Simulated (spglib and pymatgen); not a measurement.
Simulated powder pattern, Fe Kα, λ = 1.93735 Å (kinematic, ideal powder, no thermal factors, no anomalous dispersion; the 14 strongest lines at most, above 1 %, up to 2θ = 90°):

```json
[
 {"2θ (°)": "33.35", "I/Imax (%)": "37"},
 {"2θ (°)": "37.98", "I/Imax (%)": "71"},
 {"2θ (°)": "39.04", "I/Imax (%)": "97"},
 {"2θ (°)": "39.15", "I/Imax (%)": "78"},
 {"2θ (°)": "45.91", "I/Imax (%)": "32"},
 {"2θ (°)": "47.70", "I/Imax (%)": "100"},
 {"2θ (°)": "48.04", "I/Imax (%)": "46"},
 {"2θ (°)": "48.17", "I/Imax (%)": "95"},
 {"2θ (°)": "51.70", "I/Imax (%)": "36"},
 {"2θ (°)": "52.23", "I/Imax (%)": "39"},
 {"2θ (°)": "54.96", "I/Imax (%)": "29"},
 {"2θ (°)": "55.66", "I/Imax (%)": "38"},
 {"2θ (°)": "61.88", "I/Imax (%)": "32"},
 {"2θ (°)": "63.35", "I/Imax (%)": "33"}
]
```

Q: To which candidate does the pattern belong?
A. K2MnF6, P6₃mc (No. 186), a = b = 5.6615 Å, c = 9.2052 Å, α = β = 90.00°, γ = 120.00°
B. K2BeF4, Pna2₁ (No. 33), a = 7.4010 Å, b = 10.0531 Å, c = 5.7820 Å, α = β = γ = 90.00°
C. K3YF6, P2₁/c (No. 14), a = 6.2823 Å, b = 6.5670 Å, c = 10.7795 Å, α = γ = 90.00°, β = 124.17°
D. K2ZrF6, Cmcm (No. 63), a = 6.5602 Å, b = 11.4105 Å, c = 6.8827 Å, α = β = γ = 90.00°

A: B, K2BeF4, Pna2₁ (No. 33), a = 7.4010 Å, b = 10.0531 Å, c = 5.7820 Å, α = β = γ = 90.00°

Other candidates: K2ZrF6, DFT-relaxed, Materials Project mp-13596; K2MnF6, DFT-relaxed, Materials Project mp-560127; K3YF6, DFT-relaxed, Materials Project mp-13230.

Structure: Materials Project mp-1192639, relaxed with DFT. By spglib and pymatgen, symprec 0.01 Å.
